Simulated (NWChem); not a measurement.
```
        SMILES   formula  geometry optimised at
-  -----------  --------  ---------------------
A       [AlH3]      AlH3  PBE0-D3(BJ)/def2-TZVP
B   CB(O)N=C=O  C2H4BNO2          PBE0/def2-SVP
C  C1OB(N)OC=1  C2H4BNO2          PBE0/def2-SVP
D    OB1COC=N1  C2H4BNO2          PBE0/def2-SVP
```

### Question
Rank by dipole moment, lowest first, as NWChem gives it at PW6B95/def2-TZVP. Flexible species stand in one conformer each, which need not be the lowest.

### Answer
A (0.00 D), C (0.53 D), D (3.17 D), B (3.64 D)
